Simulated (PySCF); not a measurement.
Gas-phase reaction: 5 C4H8 (isobutene) ⇌ 2 C4H2 + 6 C2H6

Energies from PySCF (xtb for GFN2), thermal terms from the rigid-rotor harmonic-oscillator model, ideal gas at 1 bar. The comparison is the NASA 1993 polynomial table, which mixes measured and estimated data. After a fit of one offset per element over all species, the range-separated, M06-2X, PBE0/def2-QZVP and CCSD(T)/def2-TZVPP enthalpies, where run, lie to one side of the table for C4H2 (+23 kJ/mol): a fault of the table's entry, another state or a shared error of the levels is possible; this was not checked at source. † marks an energy on the PBE0/def2-TZVP geometry and frequencies; other levels use their own. CCSD(T) freezes the core. 6-31G* has spherical d functions here. All species are closed-shell singlets. B3LYP is the form with VWN-RPA correlation. CCSD(T) isn't extrapolated to the basis-set limit. The harmonic model lacks anharmonicity and excited electronic states, which grow with temperature; levels with a mode under 35 cm⁻¹ are left out. Internal rotation in C4H8 (isobutene), C2H6 is treated as a harmonic vibration of one conformer, which makes the entropy rough. The table's entry may be an old estimate for C4H2 (not checked at source).

```csv
level,"ΔH°(298 K), kJ",minus table,"ΔG°(800 K), kJ"
table,482.4,-,151.7
B3LYP/6-31G*,476.8,-5.6,152.8
BLYP/def2-TZVP†,372.7,-109.7,44.6
CCSD(T)/def2-SVP†,508.1,25.7,180.0
GFN2-xTB,485.6,3.2,171.6
HF/6-31G*,459.3,-23.1,135.7
r2SCAN/def2-TZVP†,511.7,29.3,183.6
LDA/def2-TZVP†,643.0,160.6,314.9
ωB97X-V/def2-TZVP†,550.2,67.8,222.1
```
